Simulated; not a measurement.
Job for the program: R-CCSD(T)/aug-cc-pVDZ on C3H10O2 (a complex), monomers drawn apart or pushed together.

Input for the program:
```yaml
crystal:
  periodic: [false, false, false]
  atoms:
    - {symbol: O, position_ang: [-0.50999344, -0.24998942, 0.81977079]}
    - {symbol: H, position_ang: [-0.89635129, 0.48937373, 0.34103602]}
    - {symbol: H, position_ang: [-0.84043481, -0.16947427, 1.73175371]}
    - {symbol: C, position_ang: [1.09996339, -1.16616867, 4.19754107]}
    - {symbol: C, position_ang: [0.19178168, 0.00617420, 4.53586695]}
    - {symbol: C, position_ang: [0.76239581, 1.33918757, 4.09184059]}
    - {symbol: O, position_ang: [-1.08726252, -0.13038718, 3.87768274]}
    - {symbol: H, position_ang: [2.06233671, -1.06285767, 4.70267636]}
    - {symbol: H, position_ang: [1.27227254, -1.21309185, 3.12110111]}
    - {symbol: H, position_ang: [0.65689153, -2.11213379, 4.51969293]}
    - {symbol: H, position_ang: [0.01473489, 0.03267477, 5.61785033]}
    - {symbol: H, position_ang: [0.07038376, 2.14833184, 4.32706038]}
    - {symbol: H, position_ang: [0.94162697, 1.33186796, 3.01544936]}
    - {symbol: H, position_ang: [1.70793179, 1.53301773, 4.59999049]}
    - {symbol: H, position_ang: [-1.47585919, -0.97518086, 4.13159754]}
basis:
  gaussian:
    orbitals: aug-cc-pVDZ
magnetization: {spin_polarized: false}
correlation: {method: ccsd_t, electrons: outside_noble_gas}
scf: {lower_state_search: off}
```

Output:

```
WARN dft: RAYON_NUM_THREADS=1 ignored (pool sized by the plan → 1); use --threads N
Functional definition: HF
these checks for a lower state are left out or cut short: stability, starts, cluster_reference, orbital_swaps, neighbouring_geometries, increment
integrals: 1.06 GiB planned
1988 factors; integrals over basis functions are off by at most 7.9e-4 eV
mean field: 0.70 GiB planned
mean field evaluation 1: about -7319.2251 eV, gradient 5.2e1 eV
mean field evaluation 2: about -7319.2250 eV, gradient 5.2e1 eV
mean field evaluation 4: about -7325.1424 eV, gradient 4.5e0 eV
mean field evaluation 8: about -7325.2096 eV, gradient 2.6e-4 eV
mean field -7325.20956864 eV, -269.1964864420 hartree, gradient 2.6e-6 eV, S^2 0.000000; 0 other end points of the search recorded, 0 dependent functions left out
5 core orbitals not correlated
reference -7325.20956864 eV, -269.1964864420 hartree; 17, 17 occupied and 183, 183 virtual orbitals, 1988 factors
second order -23.99071315 eV of doubles, -0.00000000 eV of singles
coupled cluster: 2.08 GiB planned
cycle   1  -24.78181236 eV  change   -7.9e-1 eV  update   1.0e-1
cycle   2  -25.35680248 eV  change   -5.7e-1 eV  update   2.9e-2
cycle   3  -25.49651374 eV  change   -1.4e-1 eV  update   1.4e-2
cycle   4  -25.49333304 eV  change    3.2e-3 eV  update   3.0e-3
cycle   5  -25.49268204 eV  change    6.5e-4 eV  update   1.3e-3
cycle   6  -25.49318087 eV  change   -5.0e-4 eV  update   3.7e-4
cycle   7  -25.49306911 eV  change    1.1e-4 eV  update   1.5e-4
cycle   8  -25.49299624 eV  change    7.3e-5 eV  update   4.9e-5
cycle   9  -25.49299245 eV  change    3.8e-6 eV  update   1.7e-5
perturbative correction -0.75918718 eV, -0.0278996142 hartree
Total energy: -7351.46174827 eV, -270.1612362491 hartree
Checks for a lower state left out: stability, starts, cluster_reference, orbital_swaps, neighbouring_geometries, increment
```

The run converged.

Cost: around 8 core-minutes (rough).
